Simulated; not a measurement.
Unnamed-code run on Rb₂CuF₄ (I4/mmm, 7 atoms in the cell): self-consistent single point.

Level of theory: LDA (PW92), default PAW files made with PBE (plane waves; the unnamed code).

```xyz
7
Lattice="-2.0481 2.0481 6.4709 2.0481 -2.0481 6.4709 2.0481 2.0481 -6.4709" Properties=species:S:1:pos:R:3 pbc="T T T"
Rb     0.0000     0.0000     4.6153
Rb     0.0000     0.0000     8.3265
Cu     0.0000     0.0000     0.0000
F      0.0000     0.0000     1.8683
F      0.0000     0.0000    11.0735
F      0.0000     2.0481     0.0000
F      2.0481     0.0000     0.0000
```
Moments meant for the start (each program seeds them in its own way; μB, in the order of the atoms Rb Rb Cu F F F F): 0.0 0.0 1.0 0.0 0.0 0.0 0.0.

Reference input (self-consistent single point, DFT, LDA (PW92), plane waves, default PAW files made with PBE): kpoints.mp_grid.grid = 7 7 7; hamiltonian.xc = lda; hamiltonian.pseudopotentials = {kind: paw} (the program's default PAW files); magnetization.spin_polarized = true; scf.occupations.method = methfessel_paxton; scf.occupations.width = 0.2 eV. This run's input differs from it in these lines:

Input for the unnamed code:
```diff
@@ -22,3 +22,3 @@
 scf:
-  occupations: { method: methfessel_paxton, width: 0.2 eV }
+  occupations: { method: methfessel_paxton, width: 0.8 eV }
 output:
```

The program printed (abridged):

```
SCF iter   1: F=—  HF=-16087.029896 eV  |F-HF|=—  |Δ(HF+E_count)|=         —  Δρ=1.36e-1 (↑9.39e-2 ↓1.36e-1)  dr2=4.14e1  dr2_m=1.77e0  M=0.236 μB ∫|m|=0.248 μB  β_m=0.30  ethr=3.10e-3  ⟨swp⟩=6.8  Hψ=14458  notcnv=0
all-band conjugate gradients solve this SCF's bands
preconditioner: auto → Kerker (q_TF=auto, 2.505 Å⁻¹)
spin=Collinear: Kerker preconditioning applied to the charge; magnetization (m = ρ↑ − ρ↓) channel mixes plain (no charge-response kernel on spin).
   [... lines left out ...]
SCF iter  23: F=—  HF=-16077.120640 eV  |F-HF|=—  |Δ(HF+E_count)|=   1.46e-7  S|Δr|=    0.00e0  Δρ=5.30e-6 (↑5.04e-6 ↓5.30e-6)  dr2=1.50e-7  dr2_m=3.80e-9  M=0.478 μB ∫|m|=0.504 μB  β_m=0.90  ethr=5.41e-10  ⟨swp⟩=2.0  Hψ=5882  notcnv=0  defer=162
SCF iter  24: F=-16077.120640 eV  HF=-16077.120640 eV  |F-HF|=1.81e-8  |Δ(HF+E_count)|=   2.31e-8  S|Δr|=    0.00e0  Δρ=2.12e-6 (↑1.87e-6 ↓2.12e-6)  dr2=1.74e-8  dr2_m=9.79e-11  M=0.477 μB ∫|m|=0.503 μB  ethr=1.54e-10  ⟨swp⟩=12.1  Hψ=14237  notcnv=0
SCF 1 converged in 24 iterations: F = -16077.120640 eV  dr2 = 1.74e-8
Stability not checked (fill_not_monotonic)
Magnetization: 0.4773 μB (32.7386 up, 32.2614 down)
Absolute magnetization: 0.5019 μB (∫|ρ↑−ρ↓|, with the PAW one-centre terms)
Spin contamination: 0.0025 ħ² per cell (⟨S²⟩ above its minimum at these occupations)
Per-site moments (μB) at R_I (Å): [(0.00033308884078408064, 1.1331442153019997), (0.0003330888407839421, 1.1331442153020002), (0.33985444196324294, 0.7706619189719999), (0.03027388647384087, 0.7706619189719999), (0.03027388647384075, [...]
Free energy (F): -16077.120640 eV
Internal energy: -16077.166031 eV  (E = F + TS)
   [... lines left out ...]
Fermi energy:    6.164661 eV
   [... lines left out ...]
  atom   7  F      0.00000000     0.00000000     0.00000000
--- Stress (GPa, compression-positive) ---
       -1.107329      -0.000000      -0.000000
       -0.000000      -1.107329      -0.000000
        0.000000       0.000000       1.889770
  P = ⅓ Tr σ = -0.1083 GPa (-1.083 kbar)
  The stress holds the Pulay correction. Without it, at fixed plane waves, as pw.x and ABINIT print it: P = -0.7494 GPa
```

The run converged in 24 iterations. Against the reference run the free energy goes up by 2.2 meV/atom, the pressure goes from 0.28 to -0.11 GPa, the largest force goes from 0.488 to 0.457 eV/Å and the size of the net moment goes from 0.14 to 0.07 μB/atom.

The starting cell comes from a database of computed structures (which also holds hypothetical and non-ambient phases and stackings), without a prior relaxation at this level. Its lattice was rescaled by a random factor within 2.5 % of one. With one magnetic atom in the cell only a parallel order is possible. The unnamed code's pressure includes its estimate of the finite-basis (Pulay) stress. Without the estimate this run gives -0.75 GPa.
